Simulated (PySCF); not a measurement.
Gas-phase reaction: 3 TaF₅ + O₃ ⇌ 3 TaOF₃ + 6 F

Method: PySCF energies (xtb for GFN2) plus ideal-gas RRHO corrections (1 bar). † marks an energy on the PBE0/def2-TZVP geometry and frequencies; other levels use their own. MP2 and CCSD(T) freeze the core. Open shells (unrestricted): F (multiplicity 2, electronic degeneracy 6); the rest are closed-shell singlets. GFN2 has no spin-polarisation term. Spin-orbit splitting is ignored; it lowers the true energy and changes the entropy of F. B3LYP is the form with VWN-RPA correlation. Ta: scalar-relativistic def2 core potential, no spin-orbit coupling. TaOF₃: computed as isolated molecules; such fragments, hydroxides, amides, oligomers or adducts are transient or little studied in the gas. MP2 isn't extrapolated to the basis-set limit; its ΔH°(298 K) is 1640.4 kJ in def2-SVP and 1729.1 kJ in def2-TZVPP. CCSD(T) isn't extrapolated to the basis-set limit; its ΔH°(298 K) is 1573.3 kJ in def2-SVP and 1647.3 kJ in def2-TZVPP. The harmonic model lacks anharmonicity and excited electronic states, which grow with temperature; levels with a mode under 35 cm⁻¹ are left out. Strong static correlation: O₃. Soft modes under 120 cm⁻¹ make the harmonic entropy rough for TaF₅. Warning, large T1 diagnostic: O₃, TaOF₃ (CCSD(T)/def2-SVP†).

ΔH° and ΔS° at 298 K: B3LYP/def2-TZVP† 1672 kJ, 654 J/K; CCSD(T)/def2-SVP† 1573 kJ, 654 J/K; GFN2-xTB 2316 kJ, 666 J/K; M06-2X/def2-TZVP† 1648 kJ, 654 J/K; MP2/def2-SVP† 1640 kJ, 654 J/K; PBE0/def2-SVP† 1724 kJ, 654 J/K.

Task: With the heat capacities included, give log10 K (1 bar) at 500, 600, 1200, 2000, 2500 K from B3LYP/def2-TZVP†, CCSD(T)/def2-SVP†, GFN2-xTB, M06-2X/def2-TZVP†, MP2/def2-SVP†, PBE0/def2-SVP†.

Result: 
```csv
T (K),B3LYP/def2-TZVP†,CCSD(T)/def2-SVP†,GFN2-xTB,M06-2X/def2-TZVP†,MP2/def2-SVP†,PBE0/def2-SVP†
500,-140.3,-130.1,-207.1,-137.8,-137.1,-145.8
600,-111.2,-102.6,-166.7,-109.1,-108.5,-115.7
1200,-38.3,-34.0,-65.7,-37.2,-36.9,-40.5
2000,-9.1,-6.6,-25.4,-8.5,-8.3,-10.5
2500,-0.4,1.6,-13.3,0.1,0.2,-1.5
```
